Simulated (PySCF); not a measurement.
Gas-phase reaction: 6 FO ⇌ 3 F₂O + O₃

Computed with PySCF and rigid-rotor harmonic-oscillator thermochemistry at 1 bar. Table values come from the NASA 1993 polynomials. After a fit of one offset per element over all species, the range-separated, M06-2X, PBE0/def2-QZVP and CCSD(T)/def2-TZVPP enthalpies, where run, lie to one side of the table for O₃ (+19 kJ/mol): a fault of the table's entry, another state or a shared error of the levels is possible; this was not checked at source. † marks an energy on the PBE0/def2-TZVP geometry and frequencies; other levels use their own. CCSD(T) freezes the core. 6-31G* has spherical d functions here. Open shells (unrestricted): FO (multiplicity 2); the rest are closed-shell singlets. Spin-orbit splitting is ignored; it lowers the true energy and changes the entropy of FO. B3LYP is the form with VWN-RPA correlation. CCSD(T) isn't extrapolated to the basis-set limit. Strong static correlation: O₃. The table's entry may be an old estimate for FO, F₂O (not checked at source). Warning, large T1 diagnostic: O₃ (CCSD(T)/def2-SVP†).

| level | ΔH°(298 K), kJ |
|---|---|
| table | -437.4 |
| B3LYP/6-31G* | -349.3 |
| CCSD(T)/def2-SVP† | -344.5 |
| PBE/def2-TZVP† | ? |
| PBE0/def2-SVP† | ? |
| r2SCAN/def2-TZVP† | ? |

Problem. Fill in the missing entries.

Solution. 
- PBE/def2-TZVP†, ΔH°(298 K), kJ: -490.4
- PBE0/def2-SVP†, ΔH°(298 K), kJ: -341.6
- r2SCAN/def2-TZVP†, ΔH°(298 K), kJ: -401.2
